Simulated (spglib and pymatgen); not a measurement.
# FeRh3 in P6₃/mmc

```cif
data_Fe2Rh6
_chemical_formula_sum 'Fe2 Rh6'
_space_group_name_H-M_alt 'P63/mmc'
_space_group_IT_number 194
_space_group_name_Hall '-P 6c 2c'
_cell_length_a 5.35342
_cell_length_b 5.35342
_cell_length_c 4.31372
_cell_angle_alpha 90.000
_cell_angle_beta 90.000
_cell_angle_gamma 120.000
loop_
_atom_site_label
_atom_site_type_symbol
_atom_site_symmetry_multiplicity
_atom_site_Wyckoff_symbol
_atom_site_fract_x
_atom_site_fract_y
_atom_site_fract_z
_atom_site_occupancy
Fe1 Fe 2 d 0.66667 0.33333 0.25000 1
Rh1 Rh 6 h 0.16779 0.33559 0.25000 1
```

Problem. Describe the stacking of atomic layers parallel to (110) and the surface mesh of an ideal cut.

Solution. Surface mesh 4.314 Å × 9.272 Å, angle 90.0°, area 40.00 Å². The stacking repeats (up to a lateral shift) every 2.677 Å. Layers (atoms within 0.1 Å grouped), per mesh:

```
layer  height (Å)    atoms  gap to next (Å)
-----  ----------  -------  ---------------
1            0.01      Rh4             1.34
2            1.35  Fe2 Rh2             1.34
```

The structure is the DFT-relaxed one (GGA, GGA+U or r2SCAN) of Materials Project entry mp-1184368. By spglib and pymatgen, symprec 0.01 Å.
